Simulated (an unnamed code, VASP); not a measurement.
# ZrB2 in two plane-wave programs, part 2 of 2

Aim: how closely do two programs agree when they are given the same cell, functional and k mesh?  The cell comes out of the VASP series on this material, whose earlier steps may have relaxed, scaled or displaced it; both programs get it as it stands.

VASP 6.6.1 and the unnamed code.

So far. Step 3 (VASP: band structure, PBEsol): The run ends at a pressure of 0.05 GPa. Step 5 (unnamed code: electric field gradients, PBEsol): The run ends at a pressure of -0.31 GPa.

### Step 6. VASP: electric field gradients, PBEsol

Level of this step: PBEsol; plane waves and PAW (Zr_sv, B) (VASP).

The same cell, functional, mesh and smearing now go to VASP, with its own data sets and cutoff.

File INCAR:

```
SYSTEM = ZrB2
PREC = Accurate
ENCUT = 420
EDIFF = 1E-07
NELM = 100
ISMEAR = 0
SIGMA = 0.05
LREAL = .FALSE.
ALGO = Normal
GGA = PS
NBANDS = 15
LASPH = .TRUE.
LORBIT = 11
LWAVE = .FALSE.
LCHARG = .FALSE.
KPAR = 2
LEFG = .TRUE.
```

File POSCAR:

```
ZrB2
1.0
    3.1560508710      0.0000000000      0.0000000000
   -1.5780254355      2.7332202300      0.0000000000
    0.0000000000      0.0000000000      3.5085785145
Zr B
1 2
Direct
    0.0000000000      0.0000000000      0.0000000000
    0.3333333333      0.6666666667      0.5000000000
    0.6666666667      0.3333333333      0.5000000000
```

File KPOINTS:

```
Automatic mesh
0
Gamma
8 8 6
0 0 0
```

PAW data sets: Zr_sv and B (PBE family, release 64).

The run is started by

```bash
$ mpirun -np 2 vasp_std
```

Numbers of over 12 decimals in the logs are rounded to 6 here.

The program printed:

```text
[banner, memory and clock lines left out]
running    2 mpi-ranks, on    1 nodes
[...]
[... a notice as in an earlier step ...]

 LDA part: xc-table for (Slater+PW92), standard interpolation
 POSCAR, INCAR and KPOINTS ok, starting setup
[...]
entering main loop
       N       E                     dE             d eps       ncg     rms          rms(c)
DAV:   1     0.896319582462E+02    0.89632E+02   -0.86240E+03  1200   0.102E+03
DAV:   2    -0.251304444018E+02   -0.11476E+03   -0.10991E+03  1494   0.278E+02
DAV:   3    -0.289041813940E+02   -0.37737E+01   -0.37527E+01  1857   0.443E+01
DAV:   4    -0.289744695106E+02   -0.70288E-01   -0.70274E-01  1428   0.572E+00
[...]
DAV:  12    -0.263999222322E+02    0.14299E-05   -0.18169E-06  1482   0.103E-02    0.500E-03
DAV:  13    -0.263999220160E+02    0.21623E-06   -0.36030E-07  1607   0.491E-03    0.150E-03
DAV:  14    -0.263999219859E+02    0.30088E-07   -0.24042E-08   677   0.155E-03
ion   1
[...]
0.0000000     0.0000000    -0.0000000    -2.3999979     0.0000000    -0.0000000
     0.0000257     0.0000000    -0.0000000    -2.3999979     0.0000000    -0.0000000
     0.0000354     0.0000000    -0.0000000    -2.3999979     0.0000000    -0.0000000
     0.0000487     0.0000000    -0.0000000    -2.3999979     0.0000000    -0.0000000
     0.0000671     0.0000000    -0.0000000    -2.3999978     0.0000000    -0.0000000

ion   3
     0.0000000     0.0000000    -0.0000000    -2.0779131     0.0000000    -0.0000000
     0.0000257     0.0000000    -0.0000000    -2.0779131     0.0000000    -0.0000000
     0.0000354     0.0000000    -0.0000000    -2.0779131     0.0000000    -0.0000000
     0.0000487     0.0000000    -0.0000000    -2.0779131     0.0000000    -0.0000000
     0.0000671     0.0000000    -0.0000000    -2.0779131     0.0000000    -0.0000000

     0.0000000     0.0000000    -0.0000000    -2.3999979     0.0000000    -0.0000000
     0.0000257     0.0000000    -0.0000000    -2.3999979     0.0000000    -0.0000000
     0.0000354     0.0000000    -0.0000000    -2.3999979     0.0000000    -0.0000000
     0.0000487     0.0000000    -0.0000000    -2.3999979     0.0000000    -0.0000000
     0.0000671     0.0000000    -0.0000000    -2.3999978     0.0000000    -0.0000000

   1 F= -.26399922E+02 E0= -.26399559E+02  d E =-.726071E-03
```

Hardware: 2 MPI ranks of AMD EPYC 9R45 (Zen 5), shared host.

OUTCAR, selected parts (step 6):

```text
  Total        0.0108435      0.0108435      0.0076582      0.0000000      0.0000000      0.0000000
  in kB        0.5740263      0.5740263      0.4054033      0.0000000      0.0000000      0.0000000
  external PRESSURE =       0.5178186 kB  Pullay stress =       0.0000000 kB

 POSITION                                       TOTAL-FORCE (eV/Angst)
 -----------------------------------------------------------------------------------
      0.00000      0.00000      0.00000        -0.000000      0.000000      0.000000
     -0.00000      1.82215      1.75429        -0.000000      0.000000      0.000000
      1.57803      0.91107      1.75429         0.000000      0.000000      0.000000
 -----------------------------------------------------------------------------------
    total drift:                               -0.000000      0.000000      0.000000

  FREE ENERGIE OF THE ION-ELECTRON SYSTEM (eV)
  ---------------------------------------------------
  free  energy   TOTEN  =       -26.3999219859 eV

  energy  without entropy=      -26.3991959150  energy(sigma->0) =      -26.39955895

[... 1 part as in an earlier step ...]

[... 2 further parts left out ...]
[key lines of the parts left out:]
E-fermi :  10.7953
```

The run ends at a pressure of 0.05 GPa.

### Step 7. Comparison

What differs besides the data sets and the points named for the pairs above, as far as they apply: the unnamed code adds the response of the frozen cores to the gradients, VASP leaves it out. Total energies have different zeros and are not compared.

Compared:

| quantity | unnamed code | VASP | difference |
| --- | --- | --- | --- |
| pressure (GPa) | -0.31 | 0.05 | -0.37 |
| Vzz at Zr1 (V/Å²) | 47.2 | 43.8 | +3.4 |
| Vzz at B2 (V/Å²) | 0.5 | 1.7 | -1.2 |
| Vzz at B3 (V/Å²) | 0.5 | 1.7 | -1.2 |

The unnamed code's pressure holds a Pulay correction of 0.19 GPa; VASP's holds none.

### Step 8. The unnamed code: band structure, PBEsol, spin-orbit coupling

Levels along a path test the potential and the projectors away from the mesh points.

The cell comes out of the VASP series on this material, whose earlier steps may have relaxed, scaled or displaced it; both programs get it as it stands.

File input.yaml:

```yaml
crystal:
  lattice:
    - [3.156050871, 0.0, 0.0]
    - [-1.5780254355, 2.73322023, 0.0]
    - [0.0, 0.0, 3.5085785145]
  atoms:
    - { symbol: Zr, position: [0.0, 0.0, 0.0] }
    - { symbol: B, position: [0.3333333333, 0.6666666667, 0.5] }
    - { symbol: B, position: [0.6666666667, 0.3333333333, 0.5] }
hamiltonian:
  xc: pbesol
  pseudopotentials: { kind: paw_fr }
magnetization:
  noncollinear: true
  spin_orbit: true
kpoints:
  mp_grid: { grid: [7, 7, 5] }
  band_path:
    path:
      - [0.0, 0.0, 0.0]
      - [0.13333, 0.0, 0.0]
      - [0.3, 0.0, 0.0]
      - [0.46667, 0.0, 0.0]
      - [0.46667, 0.06667, 0.0]
      - [0.41111, 0.17778, 0.0]
      - [0.35556, 0.28889, 0.0]
      - [0.28889, 0.28889, 0.0]
      - [0.17778, 0.17778, 0.0]
      - [0.06667, 0.06667, 0.0]
      - [0.0, 0.0, 0.03333]
      - [0.0, 0.0, 0.2]
      - [0.0, 0.0, 0.36667]
      - [0.0, 0.0, 0.5]
      - [0.16667, 0.0, 0.5]
      - [0.3, 0.0, 0.5]
      - [0.46667, 0.0, 0.5]
      - [0.46667, 0.06667, 0.5]
      - [0.41111, 0.17778, 0.5]
      - [0.35556, 0.28889, 0.5]
      - [0.28889, 0.28889, 0.5]
      - [0.17778, 0.17778, 0.5]
      - [0.06667, 0.06667, 0.5]
      - [0.5, 0.0, 0.46667]
      - [0.5, 0.0, 0.3]
      - [0.5, 0.0, 0.13333]
      - [0.33333, 0.33333, 0.0]
      - [0.33333, 0.33333, 0.16667]
      - [0.33333, 0.33333, 0.33333]
      - [0.33333, 0.33333, 0.5]
    npoints: 1
scf:
  occupations: { method: gaussian, width: 0.05 }
  n_extra_bands: 14
output:
  forces: true
  stress: true
  eigenvalues: true
```

The run is started by

```bash
$ dft run input.yaml --threads 2 --pin off --max-ram 4608MiB --backend cpu --events-out ev --progress --plain --runs-dir out
```

The program printed:

```text
[...]
non-collinear run that drives no moment, with spin-orbit: no starting moment large enough to seed its density (crystal.atoms[].spin), no starting occupations that ask for one, no magnetisation constraint and no magnetic field, so the semilocal B_xc is pinned to zero
Crystal: 3 atoms, lattice volume = 30.266 Å³
[...]
k-point 1: bands = [... 14 lower, 13.6721, 13.6721, 15.5268, 15.5268, 17.6395, 17.6395, 17.6884, 17.6884, ... 10 higher]
  k-point 2: bands = [... 14 lower, 14.6617, 14.6617, 16.3852, 16.3852, 16.4238, 16.4238, 17.1704, 17.1704, ... 10 higher]
  k-point 23: bands = [... 14 lower, 13.1359, 13.1359, 13.2488, 13.2488, 19.7480, 19.7480, 21.2371, 21.2371, ... 10 higher]
[key lines of the parts left out:]
SCF converged after 6 iterations
Magnetization: |M| = 0.0000 μB,  M = (+0.0000, +0.0000, +0.0000) μB
Free energy (F): -4438.025151 eV
Fermi energy:    15.610989 eV
P = ⅓ Tr σ = -0.1738 GPa (-1.738 kbar)
```

The job ended after 4.4 s (2 threads of Arm Neoverse V1, shared host; peak memory 0.41 GiB).

### Step 9. VASP: band structure, PBEsol, spin-orbit coupling

The same cell, functional, mesh and smearing now go to VASP, with its own data sets and cutoff.

File INCAR:

```
SYSTEM = ZrB2
PREC = Accurate
ENCUT = 420
EDIFF = 1E-06
NELM = 100
ISMEAR = 0
SIGMA = 0.05
LREAL = .FALSE.
ALGO = Normal
GGA = PS
LNONCOLLINEAR = .TRUE.
MAGMOM = 0 0 0 0 0 0 0 0 0
NBANDS = 30
GGA_COMPAT = .FALSE.
LASPH = .TRUE.
LSORBIT = .TRUE.
LMAXMIX = 4
LORBIT = 11
LWAVE = .FALSE.
LCHARG = .FALSE.
KPAR = 2
```

POSCAR is that of step 6.

File KPOINTS:

```
Automatic mesh
0
Gamma
7 7 5
0 0 0
```

File KPOINTS_OPT:

```
Line mode
16
Line-mode
Reciprocal
  0.00000000   0.00000000   0.00000000 GAMMA
  0.50000000   0.00000000   0.00000000 M

  0.50000000   0.00000000   0.00000000 M
  0.33333333   0.33333333   0.00000000 K

  0.33333333   0.33333333   0.00000000 K
  0.00000000   0.00000000   0.00000000 GAMMA

  0.00000000   0.00000000   0.00000000 GAMMA
  0.00000000   0.00000000   0.50000000 A

  0.00000000   0.00000000   0.50000000 A
  0.50000000   0.00000000   0.50000000 L

  0.50000000   0.00000000   0.50000000 L
  0.33333333   0.33333333   0.50000000 H

  0.33333333   0.33333333   0.50000000 H
  0.00000000   0.00000000   0.50000000 A

  0.50000000   0.00000000   0.50000000 L
  0.50000000   0.00000000   0.00000000 M

  0.33333333   0.33333333   0.00000000 K
  0.33333333   0.33333333   0.50000000 H
```

The run is started by

```bash
$ mpirun -np 2 vasp_ncl
```

The program printed:

```text
[... set-up lines as in an earlier step ...]
 entering main loop
       N       E                     dE             d eps       ncg     rms          rms(c)
DAV:   1     0.104994407478E+03    0.10499E+03   -0.82238E+03  1440   0.102E+03
DAV:   2    -0.212632713614E+02   -0.12626E+03   -0.12154E+03  1646   0.304E+02
DAV:   3    -0.288463714701E+02   -0.75831E+01   -0.75190E+01  2554   0.583E+01
DAV:   4    -0.290067768526E+02   -0.16041E+00   -0.15994E+00  1844   0.791E+00
[...]
DAV:  11    -0.264388197490E+02    0.12756E-03   -0.35217E-04  1796   0.174E-01    0.323E-02
DAV:  12    -0.264388193310E+02    0.41802E-06   -0.39956E-05  2148   0.533E-02    0.112E-02
DAV:  13    -0.264388184070E+02    0.92398E-06   -0.14488E-06  1466   0.849E-03
   1 F= -.26438818E+02 E0= -.26437586E+02  d E =-.246406E-02  mag=     0.0000    -0.0000     0.0000
 Start KPOINTS_OPT (optional k-point list driver)
k-point batch [1-24\144]
       N       E                     dE             ncg
DAV:   1     0.548771551119E+03   -0.78907E+04     1440
DAV:   2    -0.260089414415E+04   -0.31497E+04     1654
DAV:   3    -0.279073777579E+04   -0.18984E+03     2582
DAV:   4    -0.279474673088E+04   -0.40090E+01     1914
DAV:   5    -0.279480394822E+04   -0.57217E-01     1938
DAV:   6    -0.279480443553E+04   -0.48731E-03     1904
DAV:   7    -0.279480444290E+04   -0.73613E-05     1852
DAV:   8    -0.279480444295E+04   -0.52467E-07     1322
[...]
k-point batch [121-144\144]
       N       E                     dE             ncg
DAV:   1     0.241988669484E+03   -0.15613E+05     1440
DAV:   2    -0.274958384775E+04   -0.29916E+04     1648
DAV:   3    -0.290670391185E+04   -0.15712E+03     2552
DAV:   4    -0.290957181601E+04   -0.28679E+01     1886
DAV:   5    -0.290963069641E+04   -0.58880E-01     2022
DAV:   6    -0.290963112350E+04   -0.42709E-03     1820
DAV:   7    -0.290963112975E+04   -0.62439E-05     1888
DAV:   8    -0.290963112982E+04   -0.73029E-07     1372
```

OUTCAR, selected parts (step 9):

```text
  Total        0.0882163      0.0882163     -0.0693765      0.0000000     -0.0000000     -0.0000000
  in kB        4.6699239      4.6699239     -3.6725978      0.0000000     -0.0000000     -0.0000000
  external PRESSURE =       1.8890834 kB  Pullay stress =       0.0000000 kB

 POSITION                                       TOTAL-FORCE (eV/Angst)
 -----------------------------------------------------------------------------------
      0.00000      0.00000      0.00000        -0.000000      0.000000      0.000000
     -0.00000      1.82215      1.75429         0.000000      0.000000      0.000000
      1.57803      0.91107      1.75429        -0.000000      0.000000     -0.000000
 -----------------------------------------------------------------------------------
    total drift:                               -0.000000      0.000000     -0.000000

  FREE ENERGIE OF THE ION-ELECTRON SYSTEM (eV)
  ---------------------------------------------------
  free  energy   TOTEN  =       -26.4388184070 eV

  energy  without entropy=      -26.4363543514  energy(sigma->0) =      -26.43758638

 magnetization (x)
# of ion       s       p       d       tot
------------------------------------------
    1       -0.000   0.000  -0.000  -0.000
    2       -0.000   0.000   0.000  -0.000
    3       -0.000   0.000   0.000  -0.000
--------------------------------------------------
tot         -0.000   0.000  -0.000  -0.000

 magnetization (y)
# of ion       s       p       d       tot
------------------------------------------
    1        0.000   0.000  -0.000  -0.000
    2        0.000  -0.000   0.000  -0.000
    3        0.000  -0.000   0.000  -0.000
--------------------------------------------------
tot          0.000  -0.000  -0.000  -0.000

 magnetization (z)
# of ion       s       p       d       tot
------------------------------------------
    1       -0.000   0.000   0.000  -0.000
    2        0.000   0.000   0.000   0.000
    3        0.000   0.000   0.000   0.000
--------------------------------------------------
tot         -0.000   0.000   0.000  -0.000

[... 1 part as in an earlier step ...]

[... 2 further parts left out ...]
[key lines of the parts left out:]
E-fermi :  10.2605
```

The run ends at a pressure of 0.19 GPa.

### Step 10. Differences

What differs besides the data sets and the points named for the pairs above, as far as they apply: spin-orbit coupling enters by fully relativistic files in the unnamed code and inside the spheres in VASP. Total energies have different zeros and are not compared.

The two programs side by side:

| quantity | unnamed code | VASP | difference |
| --- | --- | --- | --- |
| pressure (GPa) | -0.17 | 0.19 | -0.36 |

Levels from 3 eV below to 2 eV above the Fermi level differ by 1 meV r.m.s. and 4 meV at most; each VASP level is matched to the nearest of the unnamed code, which flatters the figure a little. The unnamed code's pressure holds a Pulay correction of 0.19 GPa; VASP's holds none.

### Step 11. Further runs

An all-electron run, which needs no data sets, serves as referee.

| run | r.m.s. difference of levels near the Fermi level (meV) |
| --- | --- |
| as above | 1.4 |
| unnamed code's all-electron LAPW method | 2.0 |

The further unnamed-code run took 43 s on 2 threads of Arm Neoverse V1, shared host.

### Step 12. Results

```json
{
 "r.m.s. difference of levels near the Fermi level (band structure, PBEsol)": "1.1 meV",
 "difference in Vzz at Zr1 (electric field gradients, PBEsol)": "3.4 V/Å²",
 "r.m.s. difference of levels near the Fermi level (band structure, PBEsol, spin-orbit coupling)": "1.4 meV"
}
```

**Reading.** The r.m.s. difference of levels near the Fermi level is 1.4 meV (band structure, PBEsol, spin-orbit coupling), within the 80 meV picked in this series as the mark of a large difference. For band structure, PBEsol, spin-orbit coupling: no further run halves the r.m.s. difference of levels near the Fermi level; only the unnamed code's side was varied. The all-electron run, which needs no data set, lies 2.0 meV from VASP, against 1.4 for the unnamed code's PAW result. How closely two codes agree says nothing of how well the functional describes the real material.

[Lines on the potential files, build, host, timing and source positions are cut from VASP's logs without a mark.]

[Logs are printed without paths, hosts, clocks, repeated set-up lines and the standing remarks that a program may print on its own settings, such as how far it seeks lower states.]

[Hosts, paths, dates, database ids (printed as entryN), source tags and the programs' standing remarks are cut or masked in the printed files.]
